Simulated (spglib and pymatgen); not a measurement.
# Ba3CdIr2O9 structure problem

Space group C2/c (No. 15); a = 5.987 Å, b = 10.298 Å, c = 14.785 Å, α = 90.00°, β = 91.98°, γ = 90.00°

| atom | site | symmetry | x | y | z |
|---|---|---|---|---|---|
| Ba | 8f | 1 | 0.0060 | 0.3346 | 0.0861 |
| Ba | 4e | 2 | 0.0000 | 0.0024 | 0.7500 |
| Cd | 4a | -1 | 0.0000 | 0.0000 | 0.0000 |
| Ir | 8f | 1 | 0.0155 | 0.6672 | 0.1638 |
| O | 8f | 1 | 0.3019 | 0.0940 | 0.0745 |
| O | 4e | 2 | 0.0000 | 0.5121 | 0.2500 |
| O | 8f | 1 | 0.0385 | 0.1744 | 0.5912 |
| O | 8f | 1 | 0.2350 | 0.0897 | 0.4001 |
| O | 8f | 1 | 0.2693 | 0.2427 | 0.2390 |

Q: List the spots of the zero-order Laue zone for the beam along [101].

A: one of each Friedel pair, out to 0.61 1/Å (kinematic intensities, thin crystal, no double diffraction; above 0.5 % of the strongest):

| hkl | g (1/Å) | d (Å) | I (%) |
|---|---|---|---|
| 020 | 0.194 | 5.149 | 1.4 |
| 1 1 -1 | 0.203 | 4.929 | 6.3 |
| 1 -1 -1 | 0.203 | 4.929 | 6.3 |
| 040 | 0.388 | 2.575 | 0.9 |
| 2 2 -2 | 0.406 | 2.464 | 14 |
| 2 -2 -2 | 0.406 | 2.464 | 14 |
| 1 5 -1 | 0.517 | 1.934 | 1.3 |
| 1 -5 -1 | 0.517 | 1.934 | 1.3 |
| 3 1 -3 | 0.543 | 1.841 | 2.4 |
| 3 -1 -3 | 0.543 | 1.841 | 2.4 |
| 060 | 0.583 | 1.716 | 100 |
| 3 3 -3 | 0.609 | 1.643 | 2.3 |
| 3 -3 -3 | 0.609 | 1.643 | 2.3 |

The structure is the DFT-relaxed one (GGA, GGA+U or r2SCAN) of Materials Project entry mp-1214618. (spglib and pymatgen; tolerance 0.01 Å.)
